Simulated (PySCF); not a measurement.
B3LYP has the VWN-RPA correlation part, as in Gaussian. 

Cartesian coordinates (Å):
```xyz
7

N     -1.1511     0.0016    -0.0445
C      0.1698     0.5621    -0.0277
C      1.2370    -0.2050     0.0603
O      2.1573    -0.9106     0.1389
H     -1.3915    -0.4909     0.8049
H     -1.3281    -0.5910    -0.8441
H      0.3066     1.6339    -0.0877
```
Charge 0, spin multiplicity 1.

### Question
Give the HOMO–LUMO gap, total energy and LUMO at the level PySCF with B3LYP-D3(BJ)/def2-TZVP.

### Answer

- HOMO–LUMO gap: 5.20 eV
- total energy: -5660.98 eV
- LUMO: -1.41 eV
